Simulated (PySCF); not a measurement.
C4H5BO2, SMILES C=CB1OCC1=O.

Coordinates come from a PBE-D3(BJ)/def2-SVP optimisation. This is a generated structure with no PubChem entry under its InChIKey; it may be hypothetical. One conformer was computed; it need not be the lowest.

All values below come from B3LYP/def2-TZVP in PySCF.

Symmetry labels are those of the subgroup Cs that the program uses (full group Cs).

Question: List the valence orbital energies around the gap with their symmetry. (The exact figures need the calculation; the answer reports its results.)

Answer: 
```csv
orbital,symmetry,energy (eV)
HOMO−7,A',-11.91
HOMO−6,A',-11.32
HOMO−5,A",-10.67
HOMO−4,A',-10.07
HOMO−3,A',-9.73
HOMO−2,A",-9.54
HOMO−1,A",-8.14
HOMO,A',-6.82
LUMO,A",-2.59
LUMO+1,A",-0.99
LUMO+2,A',0.90
LUMO+3,A',1.03
```
